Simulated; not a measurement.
## HgSe: a form to analyse

An unreduced description of a crystal follows.

```xyz
8
Lattice="2.2130 3.8329 0.0000 -6.6389 3.8329 0.0000 2.2130 -3.8329 7.2413" Properties=species:S:1:pos:R:3 pbc="T T T"
Hg     1.3545    -0.2145     4.5935
Hg    -0.8584     3.6185     4.5935
Hg    -0.8585     1.0632     0.9728
Hg    -3.0714     4.8962     0.9728
Se    -5.2844     3.6185     1.8715
Se    -0.8584     1.0632     5.4922
Se    -0.8585     3.6185     1.8715
Se     3.5675     1.0632     5.4922
```

Problem. Determine the space group and list the independent atoms.

Solution. Hexagonal, point group 6mm, Pearson symbol hP4, wurtzite structure; the primitive cell holds 4 atoms. Sites, in one of the equivalent choices of origin:

Space group P6₃mc (No. 186); a = 4.4259 Å, b = 4.4259 Å, c = 7.2413 Å, α = 90.00°, β = 90.00°, γ = 120.00°

```tsv
atom	site	symmetry	x	y	z
Hg	2b	3m.	0.6667	0.3333	0.0005
Se	2b	3m.	0.3333	0.6667	0.1247
```

Relaxed structure: PBE, not spin-polarised, no dispersion term. The cell is a decorated prototype, which may or may not be a known phase. Analysis: spglib and pymatgen, 0.01 Å.
